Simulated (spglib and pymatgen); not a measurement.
```cif
data_Ba4Ce4O12
_chemical_formula_sum 'Ba4 Ce4 O12'
_space_group_name_H-M_alt 'Imma'
_space_group_IT_number 74
_space_group_name_Hall '-I 2b 2'
_cell_length_a 6.23031
_cell_length_b 8.77472
_cell_length_c 6.30216
_cell_angle_alpha 90.000
_cell_angle_beta 90.000
_cell_angle_gamma 90.000
loop_
_space_group_symop_operation_xyz
  'x, y, z'
  '-x, -y, -z'
  '-x, -y+1/2, z'
  'x, y+1/2, -z'
  'x, -y, -z'
  '-x, y, z'
  '-x, y+1/2, -z'
  'x, -y+1/2, z'
  'x+1/2, y+1/2, z+1/2'
  '-x+1/2, -y+1/2, -z+1/2'
  '-x+1/2, -y, z+1/2'
  'x+1/2, y, -z+1/2'
  'x+1/2, -y+1/2, -z+1/2'
  '-x+1/2, y+1/2, z+1/2'
  '-x+1/2, y, -z+1/2'
  'x+1/2, -y, z+1/2'
loop_
_atom_site_label
_atom_site_type_symbol
_atom_site_symmetry_multiplicity
_atom_site_Wyckoff_symbol
_atom_site_fract_x
_atom_site_fract_y
_atom_site_fract_z
_atom_site_occupancy
Ba1 Ba 4 e 0.00000 0.25000 0.00919 1
Ce1 Ce 4 b 0.00000 0.00000 0.50000 1
O1 O 8 g 0.25000 0.04531 0.25000 1
O2 O 4 e 0.00000 0.25000 0.58048 1
```

**Question.** How many optical modes are there at Γ, of which symmetry, and which show in IR and Raman spectra?

**Answer.** Point group mmm, 10 atoms in the primitive cell, 30 modes. Γ = 3Ag + 2B1g + 3B2g + 4B3g + 2Au + 6B1u + 5B2u + 5B3u. Acoustic: B1u + B2u + B3u. IR active: 5B1u + 4B2u + 4B3u. Raman active: 3Ag + 2B1g + 3B2g + 4B3g. Silent: 2Au. (Labels as in phonopy's character tables, standard setting.)

**Question.** Can this crystal be polar, piezoelectric or chiral, and how many independent tensor components has it?

**Answer.** 
```
Property                                                                                Value
------------------------  -------------------------------------------------------------------
Point group                                                                               mmm
Centre of inversion                                                                       yes
Chiral (Sohncke) group                                                                     no
Spontaneous polarisation                                                            forbidden
Dielectric tensor                                       3 independent; non-zero ε11, ε22, ε33
Piezoelectric tensor                                                                 all zero
Elastic tensor            9 independent; non-zero C11, C12, C13, C22, C23, C33, C44, C55, C66
```

(Cartesian frame: a along x, b in the xy plane; Voigt indices.)

Coordinates from mp-3316 of the Materials Project (computed, not measured). Analysis: spglib and pymatgen, 0.01 Å.
